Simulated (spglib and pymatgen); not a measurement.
Space group P-6 (No. 174); a = 8.9624 Å, b = 8.9624 Å, c = 3.5612 Å, α = 90.00°, β = 90.00°, γ = 120.00°

```json
[
 {"atom": "Lu", "site": "1a", "symmetry": "-6..", "x": "0.0000", "y": "0.0000", "z": "0.0000"},
 {"atom": "Lu", "site": "1f", "symmetry": "-6..", "x": "0.6667", "y": "0.3333", "z": "0.5000"},
 {"atom": "Co", "site": "3j", "symmetry": "m..", "x": "0.3939", "y": "0.2919", "z": "0.0000"},
 {"atom": "Co", "site": "3j", "symmetry": "m..", "x": "0.1784", "y": "0.3930", "z": "0.0000"},
 {"atom": "Co", "site": "3k", "symmetry": "m..", "x": "0.2797", "y": "0.0496", "z": "0.5000"},
 {"atom": "Co", "site": "3k", "symmetry": "m..", "x": "0.0992", "y": "0.5651", "z": "0.5000"},
 {"atom": "P", "site": "3j", "symmetry": "m..", "x": "0.4482", "y": "0.0746", "z": "0.0000"},
 {"atom": "P", "site": "3k", "symmetry": "m..", "x": "0.2194", "y": "0.2619", "z": "0.5000"},
 {"atom": "P", "site": "1c", "symmetry": "-6..", "x": "0.3333", "y": "0.6667", "z": "0.0000"}
]
```

**Question.** Which reflections appear in the electron diffraction pattern down [210]?

**Answer.** one of each Friedel pair, out to 0.94 1/Å (kinematic intensities, thin crystal, no double diffraction; above 0.5 % of the strongest):

| hkl | g (1/Å) | d (Å) | I (%) |
|---|---|---|---|
| 2 -4 0 | 0.446 | 2.241 | 9.8 |
| 2 -4 1 | 0.527 | 1.896 | 1.6 |
| 2 -4 -1 | 0.527 | 1.896 | 1.6 |
| 002 | 0.562 | 1.781 | 100 |
| 3 -6 0 | 0.669 | 1.494 | 4.0 |
| 2 -4 2 | 0.717 | 1.394 | 4.2 |
| 2 -4 -2 | 0.717 | 1.394 | 4.2 |
| 3 -6 2 | 0.874 | 1.144 | 2.4 |
| 3 -6 -2 | 0.874 | 1.144 | 2.4 |
| 4 -8 0 | 0.893 | 1.120 | 2.8 |
| 4 -8 1 | 0.936 | 1.069 | 1.3 |
| 4 -8 -1 | 0.936 | 1.069 | 1.3 |

Structure: Materials Project mp-1191153, relaxed with DFT. Worked out with spglib and pymatgen to 0.01 Å.
